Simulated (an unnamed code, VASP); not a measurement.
**Cross-check of HC2Cl (H-CC-Cl chair, 1 layer) between VASP and the unnamed code**

Wanted: the spread between two codes on one cell, functional and k mesh. Of the first pair: The structure shown is the start of the unnamed-code relaxation below; VASP solves that cell, so the two are compared at the walk's first step.

Calculated with the unnamed code; plane waves, with VASP 6.6.1 beside it; PBE.

## Step 1: The structure

The cell holds 4 atoms: 1 Cl, 2 C and 1 H. Cell: a = 2.508 Å, b = 2.508 Å, c = 19.357 Å, α = 90.0°, β = 90.0°, γ = 120.0°. Vacuum lies along c.

## Step 2: unnamed code: relaxation, PBE

The unnamed code runs on its default PAW (the set named soft_2) files.

The two programs are compared at the cell with which this relaxation starts, whose forces are those of its first step.

File input.yaml:

```yaml
crystal:
  lattice:
    - [2.508, 0.0, 0.0]
    - [-1.254, 2.1719917127, 0.0]
    - [0.0, 0.0, 19.3566666667]
  atoms:
    - { symbol: Cl, position: [0.6666666667, 0.3333333333, 0.4132943] }
    - { symbol: C, position: [0.6666666667, 0.3333333333, 0.5052522817] }
    - { symbol: C, position: [0.3333333333, 0.6666666667, 0.5314275874] }
    - { symbol: H, position: [0.3333333333, 0.6666666667, 0.5867057] }
kpoints:
  mp_grid: { grid: [12, 12, 1] }
hamiltonian:
  xc: pbe
scf:
  occupations: { method: fermi_dirac, width: 0.05 }
  convergence: { dr2_threshold: 1.0e-08 }
efield:
  axis: 3
  dipole_correction: true
  ramp_position: 0.97
  ramp_width: 0.04
relax:
  f_tol: 0.01
  cell: { fix: [c, alpha, beta] }
output:
  write_potential: true
  write_density: true
  volumetric_format: npy
```

Launch:

```bash
dft run input.yaml --threads 4 --pin off --max-ram 8192MiB --backend cpu --events-out ev --progress --plain --runs-dir out
```

Numbers of over 12 decimals in the logs are rounded to 6 here.

What it wrote:

```text
Warning: relax.cell: scf.convergence.dr2_threshold = 1e-8 eV is looser than the 4e-10 eV advised for a relaxation that steers and ends on the stress (1e-10 eV for each atom of the cell: 4). What an SCF threshold leaves in a stress goes as its square root, and in the free energy as the threshold itself, and one threshold admits the most on a small cell: [figures from the program's tests cut] Set scf.convergence.dr2_threshold to 4e-10 eV or tighter. The threshold is an SCF's pass mark: one that does not reach it within its budget of iterations ends unconverged, or closes short of it on a stop that the run arms, and scf.convergence.dr2_threshold's page says what that costs each kind of run
Engine: dft, aarch64-unknown-linux-gnu
Pseudopotentials: kind: paw
Pseudopotential: Cl, paw, valence charge 7, recommended cutoff 420 eV (normal), Cl.paw
Pseudopotential: C, paw, valence charge 4, recommended cutoff 420 eV (normal), C.paw
Pseudopotential: H, paw, valence charge 1, recommended cutoff 420 eV (normal), H.paw
Functional definition: PBE
  parameter kappa = 0.804
  parameter beta = 0.066725
  exchange = pbe_x(kappa = kappa, mu = beta*pi^2/3)
  correlation = pbe_c(beta = beta)
Crystal: 4 atoms, lattice volume = 105.443 Å³
Basis set: ecut = 420 eV, 2063 PW (Γ), exchange–correlation on 36×36×270 points (8 copies of the dense FFT grid, shifted against one another)
Bands: 12, of which v1, the nominal top of the filled ones, is band 8 counted from 1 (7 counted from 0)
Symmetry: 6 space group operations
Space group: P3m1 (ITA 156), of the structure as read, at distance tolerance 4.7e-5 Å
k-points: 19 of 144 (time reversal used)
Non-local potential: Cl, projectors of the file, l = 0: 2, l = 1: 2, l = 2: 2
Non-local potential: C, projectors of the file, l = 0: 2, l = 1: 2, l = 2: 1
Non-local potential: H, projectors of the file, l = 0: 2, l = 1: 1
PAW form: soft (Blöchl's): semilocal exchange-correlation on the pseudo side does not see the compensation charge
PAW one-centre angular grid: Cl, 110 points (default); XC on 64 Gauss nodes
PAW one-centre angular grid: C, 110 points (default); XC on 64 Gauss nodes
PAW one-centre angular grid: H, 110 points (default); XC on 64 Gauss nodes
Initial density: superposition of atomic densities (neutral atoms: chi_scale 0, normalization atom), corrected by the library's trained network
Initial wavefunctions: pseudopotential atomic-orbital guess
Functional: x = pbe(κ = 0.804, μ = 0.219515), c = pbe(β = 0.066725)
SCF iter   1: F=—  HF=-1594.597669 eV  |F-HF|=—  |Δ(HF+E_count)|=         —  Δρ=1.28e-2  dr2=4.23e-1  ethr=1.77e-3  p=0.082 e·Å  D=1.40e-1 V/Å  ΔV_dip=-2.71 eV  dr2_dipole=1.58e-1  V_vac-E_F(+/−)=0.91/3.62 eV  ⟨swp⟩=8.4  Hψ=1829  notcnv=0
efield: sawtooth ramp at fractional position 0.9700 (set: `efield.ramp_position`, or a place that a band, a saddle search or an elastic batch's reference lends), width 0.0400; the density the first Hamiltonian is built on has a dipole p = 0.082 e·Å; the dipole correction subtracts the counter field D = 1.40e-1 V/Å, which shifts the + side's vacuum level by -2.71 eV against the − side's; the planar-averaged density in the ramp window peaks in size at 1.0e-4 e/Å³
preconditioner: auto → LDOS  [insulator: Δε(μ)=0.188 eV  Ē_g=13.968 eV  σ=0.050 eV  W_gap=0.60  n_scr=12 (ndim 8)  ℏωp=14.5 eV  f_vac=0.656  D(μ)=1.10/eV (n_scr^D=8)  ε∞_Penn≈2.1  β→1.0]
SCF iter   2: F=—  HF=-1594.495076 eV  |F-HF|=—  |Δ(HF+E_count)|=   1.03e-1  Δρ=6.07e-3  dr2=9.01e-2  ethr=1.77e-3  p=0.041 e·Å  D=7.08e-2 V/Å  ΔV_dip=-1.37 eV  dr2_dipole=2.81e-3  V_vac-E_F(+/−)=1.40/2.77 eV  ⟨swp⟩=2.2  Hψ=557  notcnv=0
SCF iter   3: F=—  HF=-1594.488814 eV  |F-HF|=—  |Δ(HF+E_count)|=   6.26e-3  Δρ=4.28e-3  dr2=6.94e-2  ethr=5.63e-4  p=0.039 e·Å  D=6.64e-2 V/Å  ΔV_dip=-1.28 eV  dr2_dipole=3.06e-2  V_vac-E_F(+/−)=1.63/2.92 eV  ⟨swp⟩=3.4  Hψ=468  notcnv=0
SCF iter   4: F=—  HF=-1594.477445 eV  |F-HF|=—  |Δ(HF+E_count)|=   1.14e-2  Δρ=1.09e-3  dr2=1.84e-2  ethr=4.34e-4  p=0.027 e·Å  D=4.67e-2 V/Å  ΔV_dip=-0.90 eV  dr2_dipole=8.12e-3  V_vac-E_F(+/−)=1.79/2.69 eV  ⟨swp⟩=2.9  Hψ=406  notcnv=0
SCF iter   5: F=—  HF=-1594.476156 eV  |F-HF|=—  |Δ(HF+E_count)|=   1.29e-3  Δρ=7.85e-4  dr2=4.74e-3  ethr=1.15e-4  p=0.017 e·Å  D=2.96e-2 V/Å  ΔV_dip=-0.57 eV  dr2_dipole=1.89e-3  V_vac-E_F(+/−)=2.03/2.60 eV  ⟨swp⟩=2.6  Hψ=329  notcnv=0
SCF iter   6: F=—  HF=-1594.475732 eV  |F-HF|=—  |Δ(HF+E_count)|=   4.24e-4  Δρ=3.87e-4  dr2=4.56e-4  ethr=2.96e-5  p=0.010 e·Å  D=1.74e-2 V/Å  ΔV_dip=-0.34 eV  dr2_dipole=5.29e-5  V_vac-E_F(+/−)=2.24/2.58 eV  ⟨swp⟩=2.2  Hψ=342  notcnv=0
[...]
efield: sawtooth ramp at fractional position 0.9700 (set: `efield.ramp_position`, or a place that a band, a saddle search or an elastic batch's reference lends), width 0.0400; the density the first Hamiltonian is built on has a dipole p = 0.075 e·Å; the dipole correction subtracts the counter field D = 1.07e-1 V/Å, which shifts the + side's vacuum level by -2.07 eV against the − side's; the planar-averaged density in the ramp window peaks in size at 3.1e-6 e/Å³
[...]
eigensolver tolerance schedule: the retry pair's looser diagonalisation over-reported the residual by 1547.70 of it (diagonalisation noise at 2.42 of the residual, at the tolerance the schedule requests for it); recorded, not acted on — ethr = c·dr2/N_el stays at c = 1.0e-1
preconditioner: auto → none  [insulator: Δε(μ)=0.503 eV  Ē_g=12.913 eV  σ=0.050 eV  W_gap=0.99  n_scr=10 (ndim 8)  ℏωp=13.1 eV  f_vac=0.679  D(μ)=0.01/eV (n_scr^D=0)  ε∞_Penn≈2.0]
SCF iter   2: F=—  HF=-1595.495549 eV  |F-HF|=—  |Δ(HF+E_count)|=   1.45e-4  Δρ=2.10e-5  dr2=1.31e-7  ethr=9.14e-10  p=0.075 e·Å  D=1.07e-1 V/Å  ΔV_dip=-2.07 eV  dr2_dipole=3.49e-8  V_vac-E_F(+/−)=1.18/3.25 eV  ⟨swp⟩=3.2  Hψ=513  notcnv=0
SCF iter   3: F=—  HF=-1595.495597 eV  |F-HF|=—  |Δ(HF+E_count)|=   4.83e-5  Δρ=1.39e-5  dr2=2.75e-7  ethr=8.21e-10  p=0.076 e·Å  D=1.07e-1 V/Å  ΔV_dip=-2.07 eV  dr2_dipole=6.44e-8  V_vac-E_F(+/−)=1.18/3.25 eV  ⟨swp⟩=2.6  Hψ=371  notcnv=0
iter 4 met the thresholds in force, and the SCF goes on: an eigenvalue changes by 7.22 meV, over its tolerance of 3.16 meV (output.eigenvalues, Limitations)
SCF iter   4: F=-1595.495641 eV  HF=-1595.495634 eV  |F-HF|=7.69e-6  |Δ(HF+E_count)|=   3.68e-5  Δρ=4.14e-6  dr2=6.62e-9  ethr=6.25e-11  p=0.076 e·Å  D=1.07e-1 V/Å  ΔV_dip=-2.07 eV  dr2_dipole=8.47e-10  V_vac-E_F(+/−)=1.18/3.25 eV  ⟨swp⟩=11.1  Hψ=1986  notcnv=0
iter 5 met the thresholds in force, and the SCF goes on: an eigenvalue changes by 9.71 meV, over its tolerance of 3.16 meV (output.eigenvalues, Limitations)
SCF iter   5: F=-1595.495641 eV  HF=-1595.495639 eV  |F-HF|=1.97e-6  |Δ(HF+E_count)|=   5.73e-6  Δρ=1.63e-6  dr2=7.23e-10  ethr=4.14e-11  p=0.075 e·Å  D=1.07e-1 V/Å  ΔV_dip=-2.07 eV  dr2_dipole=1.01e-10  V_vac-E_F(+/−)=1.18/3.25 eV  ⟨swp⟩=8.7  Hψ=1718  notcnv=0
Mixer restart at iter 5: flushing history
SCF iter   6: F=-1595.495641 eV  HF=-1595.495641 eV  |F-HF|=7.72e-9  |Δ(HF+E_count)|=   1.97e-6  Δρ=1.03e-6  dr2=7.04e-9  ethr=4.52e-12  p=0.075 e·Å  D=1.07e-1 V/Å  ΔV_dip=-2.07 eV  dr2_dipole=1.32e-9  V_vac-E_F(+/−)=1.18/3.25 eV  ⟨swp⟩=7.8  Hψ=1682  notcnv=0
SCF 13 converged in 6 iterations: F = -1595.495641 eV  dr2 = 7.04e-9
relax step  13: F+E_penalty+E_count = -1595.49564144 eV  Δ(F+E_penalty+E_count) = -6.874e-4 eV  max|allowed force component| = 2.060e-4 eV/Å  Δτ_max = 0.0000 Å  P = +0.002 GPa  Ω = 127.683 Å³  fix = [c, alpha, beta]  reactions: c -0.001 GPa  stress off target by 3.27e-3 GPa on what of the cell is left free  SCF on the basis re-selected at this cell (its energy is not comparable with the rows above)  (6 SCF iters)
basis re-selected at this cell: Δ(F+E_penalty+E_count) = -6.874e-4 eV, ΔP = +0.001 GPa vs the last step (what re-selecting the basis moved, of the pressure what is left beyond the Pulay correction that the steps carried, after the strain that the cell walked since its last selection, with what the two solves' SCF thresholds leave and, on support functions, any second-order correction that the steps lacked; it is no m [...]
SCF converged after 6 iterations
an eigenvalue changed by more than its tolerance at an iteration that met the thresholds in force, so the SCF went on 2 times, its first undamped step at iteration 5: the last check found none over its tolerance
Free energy (F): -1595.495641 eV
Harris-Foulkes:  -1595.495641 eV  (|F-HF|=7.72e-9)
Internal energy: -1595.495536 eV  (E = F + TS)
E sigma→0 (E₀):  -1595.495589 eV
Entropy (-TS):   -0.000106 eV (-0.026 meV/atom)
Fermi energy:    1.004442 eV
Dipole field:    D = 0.107035 V/Å  (p = 0.075526 e·Å, saw-weighted, corrected)
Work function:   Φ+ = 1.1791 eV   Φ− = 3.2509 eV
Levels:          The Fermi level and band energies are counted from a zero that moves with the ramp; work functions are not
--- Per-component energies (eV) ---
  E_band       = -134.526635
  E_kinetic    = 353.010505
  E_local      = -7310.651478  (includes V_loc(G=0)·N_el)
  E_nonlocal   = 82.673705
  E_hartree    = 3500.906408
  E_xc         = -211.697854
  E_vxc        = -252.174133  (∫ρ·V_xc dr)
  E_paw        = -857.344887  (= ΣΔE_a)
  E_vpaw       = -9.642890  (= ΣTr[D̂ρ^β])
  E_aug_tail   = -0.001265  (compensation charges beyond the density's cutoff)
  E_efield     = 0.004042  (sawtooth field / dipole correction)
  E_vefield    = 0.444626  (∫n·V_field dr)
  E_ewald      = 2847.605288
  E_smearing   = -0.000106  (= −TS)
  E_closure    = -0.000000  (closes the sum)
  Σ components = -1595.495641   (vs F -1595.495641, Δ=0.00e0)
--- Forces (eV/Å), atoms counted from 1 ---
  atom   1  Cl    -0.00000000    -0.00000000    -0.00011092
  atom   2  C      0.00000000     0.00000000    -0.00003292
  atom   3  C      0.00000000    -0.00000000     0.00019368
  atom   4  H      0.00000000     0.00000000    -0.00009930
  max |Σ_I F_I| component: 4.95e-5 eV/Å
--- Stress (GPa, compression-positive) ---
        0.003268       0.000000       0.000000
        0.000000       0.003268       0.000000
        0.000000       0.000000      -0.001141
  P = ⅓ Tr σ = 0.0018 GPa (0.018 kbar)
--- Band table (eV; the first three rows and the last of 19) ---
  k-point 0: bands = [... 4 lower, -3.5125, -3.5125, 0.7326, 0.7326, 1.2375, 2.5302, 3.0776, 3.8033]
  k-point 1: bands = [... 4 lower, -4.2009, -3.7523, 0.1225, 0.6209, 1.4022, 2.6987, 3.2097, 4.1220]
  k-point 2: bands = [... 4 lower, -5.2118, -4.3181, -1.2467, 0.3085, 1.8856, 3.0251, 3.5080, 4.1480]
  k-point 18: bands = [... 4 lower, -7.2655, -5.8908, -4.5939, -4.0403, 4.3792, 5.4430, 7.2251, 8.5408]
--- Relaxed structure (11 steps of the walk, 10 accepted, 2 SCFs on fresh bases) ---
  F+E_penalty+E_count = -1595.49564144 eV   max|allowed force component| = 2.060e-4 eV/Å   (the final SCF, on the basis selected at the relaxed cell)
  cell:  # Å, volume = 127.6833 Å³
    - [2.759856, 0, 0]
    - [-1.379928, 2.390106, 0]
    - [0, 0, 19.3566666667]
  atoms:
    - { symbol: Cl, position: [0.666667, 0.333333, 0.414435] }
    - { symbol: C, position: [0.666667, 0.333333, 0.505531] }
    - { symbol: C, position: [0.333333, 0.666667, 0.529805] }
    - { symbol: H, position: [0.333333, 0.666667, 0.586908] }
```

The job ended after 10 s (4 threads of Arm Neoverse V2, shared host; peak memory 0.41 GiB).

In the SCF lines HF is the Harris–Foulkes energy and dr2 the Hartree energy of the density residual, in eV; the loop may stop once dr2 is under the threshold and the program's other checks hold. Hψ counts applications of the Hamiltonian.

## Step 3: VASP: single point, PBE, start cell, pair 1

The same cell, functional, mesh and smearing now go to VASP, with its own data sets.

Lines of VASP's logs that name or quote its potential files are left out.

File INCAR:

```
SYSTEM = HC2Cl
PREC = Accurate
ENCUT = 520
EDIFF = 1E-06
NELM = 120
ISMEAR = -1
SIGMA = 0.05
LREAL = .FALSE.
ALGO = Normal
GGA = PE
NBANDS = 14
LORBIT = 11
LWAVE = .FALSE.
LCHARG = .FALSE.
ISIF = 2
LDIPOL = .TRUE.
IDIPOL = 3
DIPOL = 0.5 0.5 0.51
LVHAR = .TRUE.
LASPH = .TRUE.
GGA_COMPAT = .FALSE.
EFERMI = MIDGAP
NELMDL = -8
```

File POSCAR:

```
HC2Cl
1.0
    2.5080000000      0.0000000000      0.0000000000
   -1.2540000000      2.1719920000      0.0000000000
    0.0000000000      0.0000000000     19.3566670000
Cl C H
1 2 1
Direct
    0.6666665899      0.3333331799      0.4132942929
    0.6666665899      0.3333331799      0.5052522730
    0.3333331799      0.6666663597      0.5314275955
    0.3333331799      0.6666663597      0.5867057071
```

File KPOINTS:

```
Automatic mesh
0
Gamma
12 12 1
0 0 0
```

Potentials, in the order of the species: Cl, C and H (PBE family, release 64).

Launch:

```bash
mpirun -np 1 vasp_std
```

What it wrote:

```text
[banner, memory and clock lines left out]
running    1 mpi-ranks, on    1 nodes
 distrk:  each k-point on    1 cores,    1 groups
 distr:  one band on    1 cores,    1 groups

 POSCAR found type information on POSCAR ClC H
 POSCAR found :  3 types and       4 ions
 LDA part: xc-table for (Slater+PW92), standard interpolation
 POSCAR, INCAR and KPOINTS ok, starting setup
 FFT: planning ... GRIDC
 FFT: planning ... GRID_SOFT
 FFT: planning ... GRID
 WAVECAR not read
 entering main loop
       N       E                     dE             d eps       ncg     rms          rms(c)
DAV:   1     0.125514838862E+03    0.12551E+03   -0.64003E+03   532   0.909E+02
DAV:   2    -0.951824845778E+01   -0.13503E+03   -0.12161E+03   900   0.190E+02
DAV:   3    -0.221123984311E+02   -0.12594E+02   -0.12290E+02   724   0.694E+01
DAV:   4    -0.223709105094E+02   -0.25851E+00   -0.25537E+00   772   0.116E+01
DAV:   5    -0.223779128372E+02   -0.70023E-02   -0.69957E-02   702   0.164E+00
DAV:   6    -0.223781123656E+02   -0.19953E-03   -0.19950E-03   786   0.275E-01
DAV:   7    -0.223781205474E+02   -0.81819E-05   -0.81818E-05   738   0.443E-02
DAV:   8    -0.223781208190E+02   -0.27153E-06   -0.27153E-06   700   0.843E-03    0.183E+01
DAV:   9    -0.211948418695E+02    0.11833E+01   -0.92150E-01   710   0.102E+01    0.102E+01
DAV:  10    -0.209606441550E+02    0.23420E+00   -0.14671E+00   760   0.821E+00    0.259E+00
DAV:  11    -0.209380702376E+02    0.22574E-01   -0.92414E-02   732   0.332E+00    0.962E-01
DAV:  12    -0.209227578134E+02    0.15312E-01   -0.56205E-02   702   0.250E+00    0.316E-01
DAV:  13    -0.209221693252E+02    0.58849E-03   -0.13993E-02   758   0.892E-01    0.136E-01
DAV:  14    -0.209220377402E+02    0.13158E-03   -0.65617E-04   788   0.209E-01    0.723E-02
DAV:  15    -0.209219856047E+02    0.52135E-04   -0.58526E-04   734   0.158E-01    0.464E-02
DAV:  16    -0.209219726320E+02    0.12973E-04   -0.13589E-04   724   0.837E-02    0.336E-02
DAV:  17    -0.209220456961E+02   -0.73064E-04   -0.73072E-05   688   0.495E-02    0.131E-02
DAV:  18    -0.209221082332E+02   -0.62537E-04   -0.19856E-05   696   0.181E-02    0.108E-02
DAV:  19    -0.209221535579E+02   -0.45325E-04   -0.29933E-05   662   0.232E-02    0.339E-03
DAV:  20    -0.209221626787E+02   -0.91209E-05   -0.38737E-06   550   0.929E-03    0.182E-03
DAV:  21    -0.209221701422E+02   -0.74635E-05   -0.36615E-06   502   0.476E-03    0.146E-03
DAV:  22    -0.209221716585E+02   -0.15163E-05   -0.34130E-07   518   0.276E-03    0.535E-04
DAV:  23    -0.209221717366E+02   -0.78094E-07   -0.19459E-07   510   0.171E-03
   1 F= -.20922172E+02 E0= -.20919004E+02  d E =-.633560E-02
```

Hardware: 1 MPI rank of Intel Xeon Platinum 8488C (Sapphire Rapids), shared host.

(Continued in part 2 of 2.)

[Lines on the potential files, build, host, timing and source positions are cut from VASP's logs without a mark.]

[Logs are printed without paths, hosts, clocks, repeated set-up lines and the standing remarks that a program may print on its own settings, such as how far it seeks lower states.]

[Hosts, paths, dates, database ids (printed as entryN), source tags and the programs' standing remarks are cut or masked in the printed files.]

[VASP runs that did not converge can be left out without a line of their own.]
